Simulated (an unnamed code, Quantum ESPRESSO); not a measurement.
## Code comparison for CaPb (P1, 2 atoms in the cell)

Self-consistent single point, at a second geometry (lattice scaled by 0.98). First geometry:

```
CaPb
1.0
    3.56664     0.00000     0.00000
    0.00000     3.56664     0.00000
    0.00000     0.00000     4.62751
Ca Pb
1 1
Direct
  0.03058   0.98359   0.99404
  0.46942   0.51641   0.50596
```

Shared settings, as the unnamed code writes them: kpoints.mp_grid.grid = 7 7 5; scf.occupations.method = fermi_dirac; scf.occupations.width = 0.1 eV. Potentials and cutoffs stand in the table.

| code | model | ΔF from the first geometry (meV/atom) | pressure (GPa) | largest force (eV/Å) | cutoff |
|---|---|---|---|---|---|
| Quantum ESPRESSO | PBEsol, GBRV 1.5 ultrasoft (PBESOL) pseudopotentials | 6.5 | 1.89 | 0.552 | 40 Ry |
| unnamed code | PBEsol, PAW files made with PBE | 7.0 | 1.95 | 0.553 | default |

On the unnamed code's run: spin-orbit coupling is off.

The spread over the programs that give each value: ΔF from the first geometry within 0.5 meV/atom; pressure within 0.06 GPa; largest force within 0.001 eV/Å.

The unnamed code's pressure is given at a fixed set of plane waves, as the other plane-wave codes print theirs.

The starting cell comes from a database of computed structures (which also holds hypothetical and non-ambient phases and stackings), without a prior relaxation at this level. Its atoms were displaced at random from the sites of space group no. 123. For this run, on top of that: lattice scaled by 0.98.

Keys are those of the unnamed code.
